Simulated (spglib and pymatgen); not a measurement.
**RbTlF₄: one structure**

RbTlF₄: orthorhombic, a = 8.4512 Å, b = 6.3389 Å, c = 8.6267 Å, α = 90.00°, β = 90.00°, γ = 90.00°.

Task: Compute d for (132) and (100) and their interplanar angle.

Result: d(132) = 1.851 Å, d(100) = 8.451 Å, angle between normals 77.3°; both lie in the zone [0 2 -3].

Task: Give the spacings of the planes (3 -1 -1) and (2 3 -1) and the angle between them.

Result: d(3 -1 -1) = 2.467 Å, d(2 3 -1) = 1.846 Å, angle between normals 84.0°; both lie in the zone [4 1 11].

Task: Give the spacings of the planes (113) and (1 3 -2) and the angle between them.

Result: d(113) = 2.501 Å, d(1 3 -2) = 1.851 Å, angle between normals 87.9°; both lie in the zone [-11 5 2].

Coordinates from mp-1191979 of the Materials Project (computed, not measured). By spglib and pymatgen, symprec 0.01 Å.
